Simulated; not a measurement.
C2H3AlF, SMILES `C=[CH][Al-][F]` (excited triplet; C–C–Al–F torsion 0°) (charge -1, multiplicity 3). This triplet is an excited state, 1.13 eV above the relaxed singlet at the level B3LYP/aug-cc-pVTZ // PBE0-D3(BJ)/def2-TZVPD.

Calculation: B3LYP/aug-cc-pVTZ // PBE0-D3(BJ)/def2-TZVPD.

Input for the program:
```yaml
crystal:
  periodic: [false, false, false]
  atoms:
    - { symbol: C, position_ang: [-1.043389, -0.270543, 0.015555] }
    - { symbol: C, position_ang: [-0.036428, 0.634342, 0.157904] }
    - { symbol: Al, position_ang: [1.874672, 0.419038, -0.044651] }
    - { symbol: F, position_ang: [2.498326, -1.114764, -0.468955] }
    - { symbol: H, position_ang: [-2.091925, -0.009113, 0.163512] }
    - { symbol: H, position_ang: [-0.851532, -1.306752, -0.254247] }
    - { symbol: H, position_ang: [-0.349724, 1.647792, 0.430882] }
basis:
  gaussian: { orbitals: aug-cc-pVTZ }
hamiltonian:
  xc: b3lyp
total_charge: -1
magnetization:
  spin_polarized: true
  initial_magnetization: 2
```

Output:

```
Functional definition: B3LYP
1147 factors; their error is unknown
mean field evaluation 1: about -11429.1566 eV, gradient 4.3e1 eV
mean field evaluation 2: about -11286.0043 eV, gradient 1.2e2 eV
mean field evaluation 4: about -11439.7510 eV, gradient 7.0e0 eV
mean field evaluation 8: about -11440.0989 eV, gradient 2.7e-1 eV
mean field evaluation 16: about -11440.1015 eV, gradient 6.8e-4 eV
mean field evaluation 32: about -11440.0391 eV, gradient 8.5e-1 eV
mean field -11440.10153452 eV, -420.4159770144 hartree, gradient 3.3e-5 eV, S^2 2.005525; 10 other end points of the search recorded, 0 dependent functions left out
reference -11440.10183602 eV, -420.4159880941 hartree; 20, 18 occupied and 237, 239 virtual orbitals, 1147 factors
Total energy: -11440.10183602 eV, -420.4159880941 hartree
```
